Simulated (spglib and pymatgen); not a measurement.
Simulated powder pattern, Fe Kα, λ = 1.93735 Å (kinematic, ideal powder, no thermal factors, no anomalous dispersion; the 14 strongest lines at most, above 1 %, up to 2θ = 90°):

```tsv
2θ (°)	I/Imax (%)
15.56	5.6
17.98	4.2
25.54	4.8
31.41	100
36.43	80
40.91	2.0
45.02	2.2
47.91	2.0
52.47	58
62.44	44
65.55	20
77.38	9.6
85.88	19
88.68	29
```

### Question
Which structure gives this pattern?
A. Cs2NaYI6, Fm-3m (No. 225), a = b = c = 12.3966 Å, α = β = γ = 90.00°
B. Cs2NaYF6, Fm-3m (No. 225), a = b = c = 9.2014 Å, α = β = γ = 90.00°
C. Cs2LiYI6, Fm-3m (No. 225), a = b = c = 11.9803 Å, α = β = γ = 90.00°
D. Cs2NaCeI6, Fm-3m (No. 225), a = b = c = 12.5788 Å, α = β = γ = 90.00°

### Answer
A, Cs2NaYI6, Fm-3m (No. 225), a = b = c = 12.3966 Å, α = β = γ = 90.00°

Other candidates: Cs2NaCeI6, DFT-relaxed, Materials Project mp-1112656; Cs2LiYI6, DFT-relaxed, Materials Project mp-1112663; Cs2NaYF6, DFT-relaxed, Materials Project mp-13925.

Structure: Materials Project mp-1112137, relaxed with DFT. (spglib and pymatgen; tolerance 0.01 Å.)
